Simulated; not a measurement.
# SiSO (1T monolayer (Janus)): a many-body input that goes wrong, and its mend

Aim: the G0W0 gap of SiSO (1T monolayer (Janus)). The first input has a fault.

Program: an electronic-structure code. Level of theory: G0W0 on PBEsol, plane waves, PAW; PAW set soft_1. Results are calculated unless marked as measured.

## Step 1: The structure

The cell holds 3 atoms: 1 Si, 1 O and 1 S. Cell: a = 2.982 Å, b = 2.982 Å, c = 27.700 Å, α = 90.0°, β = 90.0°, γ = 120.0°. Vacuum lies along c.

The structure was relaxed with PBEsol. The runs that relaxed it are not among those shown. The default PAW set here is soft_1. Its files were made with PBE. The Coulomb interaction is cut off across the vacuum.

## Step 2: First try

input.yaml reads:

```yaml
crystal:
  lattice:
    - [2.9816107688, 0.0, 0.0]
    - [-1.4908053844, 2.58215067, 0.0]
    - [0.0, 0.0, 27.7]
  atoms:
    - { symbol: Si, position: [0.0, 0.0, 0.509127614] }
    - { symbol: O, position: [0.3333333333, 0.6666666667, 0.540403649] }
    - { symbol: S, position: [0.6666666667, 0.3333333333, 0.459596351] }
  periodic: [true, true, false]
kpoints:
  mp_grid: { grid: [6, 6, 1] }
hamiltonian:
  xc: pbesol
  pseudopotentials: { kind: paw_fr, paw: { folder: soft_1 }, xc_functional: pbe }
scf:
  occupations: { method: fixed }
magnetization:
  noncollinear: true
  spin_orbit: true
gw:
  n_empty_bands: 225
  ecut_chi: 60
  qp_bands: [v2, c2]
  qp_kpoints: band_edges
  screening: { model: contour_deformation }
```

Command:

```bash
$ dft run input.yaml --threads 4 --pin off --max-ram 17510MiB --backend cpu --events-out ev --progress --plain --runs-dir out
```

Numbers of over 12 decimals in the logs are rounded to 6 here.

Output:

```text
Error: gw: with magnetization.noncollinear: true — the χ₀/Σ pipeline is wired for the unpolarised channel only — spinor oscillator elements and the per-channel sum are not implemented; use an unpolarised deck
```

Elapsed: 0.03 s, on 4 threads of Arm Neoverse V1, shared host; peak memory 0.033 GiB.

Q: What is the fault?

The run ended with an error.

The program's message: “Error: gw: with magnetization.noncollinear: true — the χ₀/Σ pipeline is wired for the unpolarised channel only — spinor oscillator elements and the per-channel sum are not implemented; use an unpolari …”

The fault: spin-orbit coupling. The physics allows it, but this program's G0W0 has no spinor form; spin-orbit coupling is taken from a separate density-functional step.

## Step 3: A better input

G0W0 replaces the xc potential by the self-energy, built once from these orbitals. Only a window of levels is corrected, while the sums run over the empty bands that the input names. This step takes PAW set soft_1 files.

input.yaml, the sections that differ from step 2:

```yaml
hamiltonian:
  xc: pbesol
  pseudopotentials: { kind: paw, paw: { folder: soft_1 }, xc_functional: pbe }
gw:
  n_empty_bands: 192
  ecut_chi: 54.0
  qp_bands: [v2, c2]
  qp_kpoints: band_edges
  screening: { model: contour_deformation }
# crystal, kpoints, scf: as in step 2
# magnetization: removed
```

Output:

```text
[...]
Crystal: 3 atoms, lattice volume = 213.261 Å³
Basis set: ecut = 420 eV, 4077 PW (Γ)
Bands: 12, of which v1, the nominal top of the filled ones, is band 8 counted from 1 (7 counted from 0)
Symmetry: 6 space group operations
[...]
k-points: 7 of 36 (time reversal used)
[...]
SCF iter   1: F=—  HF=-2069.638288 eV  |F-HF|=—  |Δ(HF+E_count)|=         —  Δρ=4.45e-2  dr2=4.37e0  ethr=3.10e-3  ⟨swp⟩=10.0  Hψ=777  notcnv=0  defer=15
[...]
SCF iter   9: F=-2068.401446 eV  HF=-2068.401446 eV  |F-HF|=9.68e-10  |Δ(HF+E_count)|=   2.89e-8  Δρ=3.80e-6  dr2=1.46e-8  ethr=6.25e-10  ⟨swp⟩=18.0  Hψ=838  notcnv=0
SCF 1 converged in 9 iterations: F = -2068.401446 eV  dr2 = 1.46e-8
[...]
NSCF: frozen V_eff on 7 k-points
G₀W₀ screening: q 1/7
[... further progress lines ...]
SCF converged after 9 iterations
Free energy (F): -2068.401446 eV
[...]
0     7     -5.3754   -19.0133     1.8073   -16.6807  0.7828    -5.9054    -5.9007  root
     0     8     -5.3754   -19.0133     1.8073   -16.6807  0.7828    -5.9054    -5.9007  root
     0     9     -4.1968    -9.4817    -3.5105   -14.1169  0.8047    -3.0322    -3.0722  root
     0    10     -0.5506    -1.2280    -1.3784    -2.7790  0.9050    -0.3780    -0.3780  root
     1     7     -7.7264   -19.8752     2.7055   -16.5192  0.7603    -8.3883    -8.3769  root
     1     8     -5.9118   -19.2023     1.9933   -16.6640  0.7791    -6.4622    -6.4567  root
     1     9     -3.0333   -10.3428    -3.6121   -15.3131  0.7939    -1.6580    -1.6751  root
     1    10     -0.5948    -7.7760    -3.7469   -12.8309  0.7934     0.7155     0.7134  root
[...]
6     7     -8.4943   -23.2424     4.2380   -18.1862  0.7464    -9.3337    -9.3125  root
     6     8     -7.7042   -19.8732     2.7118   -16.4062  0.7649    -8.4729    -8.4594  root
     6     9     -1.9998   -10.5694    -3.7413   -15.8254  0.7786    -0.4493    -0.4851  root
     6    10      0.0908    -8.2280    -3.9765   -13.5716  0.7800     1.4707     1.4580  root
[key lines of the parts left out:]
Fermi energy:    -5.375410 eV
```

The job ended after 28 s (4 threads; peak memory 1.3 GiB).

This step gave:

```
bands summed                                 : 200
plane waves in the screening matrix          : 183
q-points in the mesh                         : 36
G0W0 gap on the mesh                         : 2.828 eV
k of the valence top                         : 0, 0, 0
k of the conduction bottom                   : 0, 0, 0
starting gap on the mesh                     : 1.179 eV
Z at the valence top                         : 0.7828
Z at the conduction bottom                   : 0.8047
least direct G0W0 gap on the computed points : 2.828 eV
```

The gap on the mesh goes from 1.18 eV to 2.83 eV, a correction of +1.65 eV. Between the two edge states, bare exchange in place of the xc potential would open the gap by 6.97 eV, and correlation takes back 5.32 eV.

## Step 4: Summary of results

```
first try  : refused after 0.03 s
better run : G0W0 gap on the mesh 2.83 eV (6×6×1 mesh, 192 empty bands, screening to 54 eV, PAW set soft_1 files)
```

What this shows: The second run differs in: start, files, empty bands and screening cutoff (eV). Bands and cutoff are finite, so the gap is not at the basis limit. The miss can reach some tenths of an eV and take either sign; the mesh is an error of its own. The mesh in the plane is coarse for a sheet; gap and any exciton binding can still move on denser ones.

[Paths, hosts, dates, memory and timing lines, banners, echoed tables and standing remarks are left out of the program output.]

[Logs are printed without paths, hosts, clocks, repeated set-up lines and the standing remarks that a program may print on its own settings, such as how far it seeks lower states.]

[Runs of the session that timed out or met a known fault of the program may be left out.]

[Cells called generated may have been cut or substituted from an entry of the Crystallography Open Database or the Materials Project.]

[Hosts, paths, dates, database ids (printed as entryN), source tags and the programs' standing remarks are cut or masked in the printed files.]
